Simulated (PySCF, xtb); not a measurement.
ReO₂F, SMILES [O]=[Re](=[O])[F] (connectivity only; charge and spin as stated), neutral, multiplicity 3.

Harmonic wavenumbers (cm⁻¹) from GFN2-xTB (xtb 6.7.1) at its own minimum, in rising order: 152, 177, 243, 522, 907, 922.

### Question
What does PBE-D3(BJ)/def2-TZVP run with PySCF 2.14.0 give at its own minimum? (Estimate from the structure and the level; the computed values follow.)

### Answer
101, 161, 287, 649, 940, 998. Paired by order, the mean absolute difference is 58 cm⁻¹ and the zero-point energies are 4.2 and 4.5 kcal/mol.
